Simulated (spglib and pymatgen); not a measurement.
LuCo3P2: orthorhombic, a = 3.6460 Å, b = 10.4550 Å, c = 12.0421 Å, α = 90.00°, β = 90.00°, γ = 90.00°.

Q: Compute d for (103) and (-2 -1 3) and their interplanar angle.

A: d(103) = 2.699 Å, d(-2 -1 3) = 1.639 Å, angle between normals 113.0°; both lie in the zone [3 -9 -1].

Q: Give the spacings of the planes (-1 0 1) and (3 -1 3) and the angle between them.

A: d(-1 0 1) = 3.490 Å, d(3 -1 3) = 1.156 Å, angle between normals 145.8°; both lie in the zone [161].

Q: Give the spacings of the planes (1 2 -1) and (0 3 -1) and the angle between them.

A: d(1 2 -1) = 2.902 Å, d(0 3 -1) = 3.348 Å, angle between normals 53.1°; both lie in the zone [113].

Structure: Materials Project mp-1200073, relaxed with DFT. Analysis: spglib and pymatgen, 0.01 Å.
